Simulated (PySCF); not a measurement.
Gas-phase reaction: GaF + 3 Cl → GaCl₂ + ClF

Method: PySCF energies plus ideal-gas RRHO corrections (1 bar). † marks an energy on the PBE0/def2-TZVP geometry and frequencies; other levels use their own. CCSD(T) freezes the core. 6-31G* has spherical d functions here. Open shells (unrestricted): Cl (multiplicity 2), GaCl₂ (multiplicity 2); the rest are closed-shell singlets. Spin-orbit splitting is ignored; it lowers the true energy and changes the entropy of Cl. B3LYP is the form with VWN-RPA correlation. Ga: all electrons, no relativistic terms. GaCl₂: computed as isolated molecules; such fragments, hydroxides, amides, oligomers or adducts are transient or little studied in the gas. CCSD(T) isn't extrapolated to the basis-set limit.

CCSD(T)/def2-TZVPP† gives ΔH°(298 K) = -324 kJ.

Question: What do PBE/def2-TZVP†, B3LYP/6-31G*, PBE0/def2-QZVP† give?

Answer: PBE/def2-TZVP†: -389 kJ; B3LYP/6-31G*: -291 kJ; PBE0/def2-QZVP†: -365 kJ. For scale, ΔH°(298 K) is -324 kJ at this level, -359 kJ at ωB97M-V/def2-TZVP†, and runs from -507 to -111 kJ over the 20 levels computed.
